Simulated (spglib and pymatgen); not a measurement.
# LiOsO3: one structure

```yaml
crystal:
  lattice:
    - [2.52915, 1.46021, 4.44595]
    - [-2.52915, 1.46021, 4.44595]
    - [0.00000, -2.92041, 4.44595]
  atoms:
    - { symbol: Li, position: [0.71484, 0.71484, 0.71484] }
    - { symbol: Li, position: [0.21484, 0.21484, 0.21484] }
    - { symbol: Os, position: [0.49940, 0.49940, 0.49940] }
    - { symbol: Os, position: [0.99940, 0.99940, 0.99940] }
    - { symbol: O, position: [0.38209, 0.11835, 0.75749] }
    - { symbol: O, position: [0.75749, 0.38209, 0.11835] }
    - { symbol: O, position: [0.11835, 0.75749, 0.38209] }
    - { symbol: O, position: [0.25749, 0.61835, 0.88209] }
    - { symbol: O, position: [0.88209, 0.25749, 0.61835] }
    - { symbol: O, position: [0.61835, 0.88209, 0.25749] }
```

Question: Give it as an XYZ file.

Answer: 
```xyz
10
Lattice="2.5291 1.4602 4.4460 -2.5291 1.4602 4.4460 0.0000 -2.9204 4.4460" Properties=species:S:1:pos:R:3 pbc="T T T"
Li     0.0000     0.0000     9.5345
Li     0.0000     0.0000     2.8655
Os     0.0000     0.0000     6.6609
Os     0.0000     0.0000    13.3298
O      0.6670    -1.4814     5.5927
O      0.9494     1.3184     5.5927
O     -1.6165     0.1630     5.5927
O     -0.9127    -1.2972     7.8157
O      1.5797    -0.1418     7.8157
O     -0.6670     1.4390     7.8157
```

Coordinates from mp-1078358 of the Materials Project (computed, not measured). (spglib and pymatgen; tolerance 0.01 Å.)
